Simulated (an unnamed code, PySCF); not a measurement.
Isomers of C3H6O2: 1 is CCC(=O)O, 2 is COC(C)=O; one conformer of each (the lowest of an xTB search), B3LYP-D3(BJ)/def2-TZVP minima.
Isomer 1 (charge 0, multiplicity 1):
```tsv
atom	x (Å)	y (Å)	z (Å)
C	-1.3820	0.5490	0.1114
C	-0.2935	-0.5041	-0.0291
C	1.0924	0.0417	0.1998
O	1.3716	1.1806	0.4683
O	2.0346	-0.9240	0.0666
H	-2.3626	0.1050	-0.0631
H	-1.2377	1.3585	-0.6038
H	-1.3749	0.9883	1.1086
H	-0.4388	-1.3290	0.6739
H	-0.3030	-0.9627	-1.0218
H	2.8939	-0.5033	0.2263
```
Isomer 2 (charge 0, multiplicity 1):
```xyz
11

C      1.841     0.264    -0.078
O      0.468     0.331    -0.492
C     -0.424    -0.241     0.343
C     -1.823    -0.111    -0.192
O     -0.114    -0.778     1.375
H      1.976     0.770     0.877
H      2.407     0.763    -0.859
H      2.158    -0.773     0.023
H     -1.894    -0.594    -1.168
H     -2.521    -0.572     0.501
H     -2.073     0.942    -0.330
```

No zero-point or thermal terms.

The values were computed with the unnamed code with Gaussian orbitals; PySCF for the dispersion terms. Each number belongs to the level named beside it.

**Question.** Predict the electronic energy of isomer 2 less that of isomer 1 from BLYP-D4/def2-TZVPP.

**Answer.** 8.5 kcal/mol

**Question.** What is the computed electronic energy of isomer 2 less that of isomer 1 (CAM-B3LYP/def2-TZVPP)?

**Answer.** 9.2 kcal/mol

**Question.** Estimate the electronic energy of isomer 2 less that of isomer 1 that BLYP-D3(BJ)/def2-TZVPP returns for this input.

**Answer.** 8.9 kcal/mol
